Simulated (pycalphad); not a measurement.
Source of the numbers: pycalphad with the COST 507 light-alloy database (1999); pressure 1 atm. The data set is of 1999 and partly superseded. Phase fractions are per mole of atoms. Diffusion is slow at the low end, where real alloys seldom reach equilibrium.

Give the equilibrium state of Cr-41.3Mn (at.%) at 600 K.

bcc, fraction 0.530, with 22.5 Mn at.%; CR3MN5, fraction 0.470, with 62.5 Mn at.%.

Give the equilibrium state of Cr-41.3Mn (at.%) at 1800 K.


```
T = 1800.00 K, P = 101325 Pa, N = 1 mol of atoms
G = -108604 J/mol, H = 54894 J/mol, S = 90.83 J/(mol K)  (SER reference)
chemical potentials (J/mol): Cr -96114, Mn -126357
phase             fraction      x(Cr)      x(Mn)
BCC_A2              0.7793     0.6338     0.3662
LIQUID              0.2207     0.4219     0.5781
```

Database names, with the compositions (at.%) that they take in these runs: CR3MN5: Mn 62 Cr 38. BCC_A2 is bcc.
